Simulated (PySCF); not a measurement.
# From computed data to an observable: refractive index and permittivity of the vapour

GeH₆MgOSi, SMILES [Mg]([O][SiH3])[GeH3].

The structure is a stationary point at B3LYP-D3(BJ)/def2-SVP. The structure was generated by enumeration; whether it is a known compound was not checked. One conformer was computed; it need not be the lowest.

PBE/def2-TZVP run with PySCF gives a mean static polarisability of 97.9 bohr³ and a dipole moment of 1.24 D. Take an ideal gas at 298.15 K and 0.1 bar, whether or not the substance is that volatile.

Task: Work out n − 1 in the optical limit and the static ε − 1.

Result: 
Polarisability volume α' = 97.9 × 0.148185 = 14.51 Å³. Number density N = p/kT = 2.43e-6 Å⁻³.
Dilute limit of Lorentz–Lorenz: n − 1 = 2π N α' = 0.00022.
Orientation term of Debye: μ²/(3kT) = 8.098 Å³ × μ²(D²) = 12.45 Å³.
ε − 1 = 4π N (α' + μ²/3kT) = 0.00082. Orientation of the dipole supplies 46 % of the static response; it can't follow optical fields. Vibrational polarisation and dispersion are left out.
